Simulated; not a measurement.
A run for the program: FCI/6-31G on AlF, a point of a bond scan (R = 5.349 Å).

Input for the program:
```yaml
crystal:
  periodic: [false, false, false]
  atoms:
    - {symbol: Al, position_ang: [-0.00000000, -0.00000000, -0.68383978]}
    - {symbol: F, position_ang: [0.00000000, 0.00000000, 4.66530691]}
basis:
  gaussian:
    orbitals: 6-31G
magnetization: {spin_polarized: false}
correlation: {method: fci, electrons: outside_noble_gas}
```

The log:

```
WARN dft: RAYON_NUM_THREADS=1 ignored (pool sized by the plan → 1); use --threads N
Functional definition: HF
integrals: 0.00 GiB planned
354 factors; integrals over basis functions are off by at most 3.3e-8 eV
mean field: 0.05 GiB planned
mean field evaluation 1: about -9279.5629 eV, gradient 4.0e1 eV
mean field evaluation 2: about -9279.5629 eV, gradient 4.0e1 eV
mean field evaluation 4: about -9279.5857 eV, gradient 3.9e1 eV
mean field evaluation 8: about -9281.9640 eV, gradient 5.7e-1 eV
mean field evaluation 16: about -9281.9917 eV, gradient 6.0e-6 eV
mean field evaluation 32: about -9274.9406 eV, gradient 4.7e1 eV
mean field -9281.99167818 eV, -341.1069026132 hartree, gradient 1.4e-6 eV, S^2 0.000000; 4 other end points of the search recorded, 0 dependent functions left out; unrestricted orbitals would lower it
mean field evaluation 64: about -9284.9413 eV, gradient 1.8e-3 eV
unrestricted determinant -9284.94128834 eV, -341.2152987873 hartree, S^2 1.0003
6 core orbitals not correlated
reference -9281.99167818 eV, -341.1069026132 hartree; 5, 5 occupied and 11, 11 virtual orbitals, 354 factors
configuration interaction: 1.51 GiB planned
state -9288.08741751 eV, -341.3309169018 hartree
Total energy: -9288.08741751 eV, -341.3309169018 hartree
```

The calculation finished and met its thresholds.

Cost: roughly 2.4 core-minutes.
